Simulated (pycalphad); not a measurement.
All values are pycalphad results on the COST 507 light-alloy database (1999) (1 atm), not direct measurements. These are 1990s assessments: newer ones move some temperatures and phases. Diffusion is slow at the low end, where real alloys seldom reach equilibrium.

Q: How does the equilibrium phase assembly of Ti-26.18Al (wt.%) change on cooling from 2600 K to 500 K?

A: 
```json
[
 {"T (K)": "1921.4", "phases above": "LIQUID", "phases below": "BCC_A2 + LIQUID"},
 {"T (K)": "1877.3", "phases above": "BCC_A2 + LIQUID", "phases below": "BCC_A2"},
 {"T (K)": "1677.0", "phases above": "BCC_A2", "phases below": "BCC_A2 + HCP_A3"},
 {"T (K)": "1651.0", "phases above": "BCC_A2 + HCP_A3", "phases below": "HCP_A3"},
 {"T (K)": "1422.1", "phases above": "HCP_A3", "phases below": "ALM_D019 + HCP_A3"},
 {"T (K)": "1411.8", "phases above": "ALM_D019 + HCP_A3", "phases below": "ALM_D019"},
 {"T (K)": "1274.6", "phases above": "ALM_D019", "phases below": "ALM_D019 + ALTI"}
]
```
Changes were sought between steps of 75 K, so a narrower field can be missed.

Database names, with the compositions (at.%) that they take in these runs: ALM_D019: Ti 61-68 Al 32-39; ALTI: Ti 50 Al 49. BCC_A2 is bcc; HCP_A3 is hcp.
